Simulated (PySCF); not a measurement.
Gas-phase reaction: SnO2 + 2 SnI2 → SnI4 + Sn2O2

Computed with PySCF (xtb for GFN2) and rigid-rotor harmonic-oscillator thermochemistry at 1 bar. † marks an energy on the PBE0/def2-TZVP geometry and frequencies; other levels use their own. MP2 freezes the core. All species are closed-shell singlets. I, Sn: scalar-relativistic def2 core potential, no spin-orbit coupling. SnO2, Sn2O2: computed as isolated molecules; such fragments, hydroxides, amides, oligomers or adducts are transient or little studied in the gas. MP2 isn't extrapolated to the basis-set limit.

```
level               ΔH°(298 K), kJ
------------------  --------------
GFN2-xTB                       -48
HF/def2-TZVP†           (withheld)
MP2/def2-SVP†           (withheld)
PBE/def2-SVP                  -325
PBE/def2-TZVP†                -307
PBE0/def2-SVP†                -383
ωB97M-V/def2-TZVP†      (withheld)
```

Problem. Complete the blanks.

Solution. 
- HF/def2-TZVP†, ΔH°(298 K), kJ: -431
- MP2/def2-SVP†, ΔH°(298 K), kJ: -402
- ωB97M-V/def2-TZVP†, ΔH°(298 K), kJ: -416
